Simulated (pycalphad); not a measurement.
Source of the numbers: pycalphad with the COST 507 light-alloy database (1999); pressure 1 atm. The database dates from 1999; later assessments differ in places, in temperatures and in the compounds included. Phase fractions are per mole of atoms. Diffusion is slow at the low end, where real alloys seldom reach equilibrium.

Give the equilibrium state of Fe-18.73Mn (wt.%) at 700 K.

fcc, fraction 0.640, with 27.2 Mn wt.%; bcc, fraction 0.360, with 3.8 Mn wt.%.
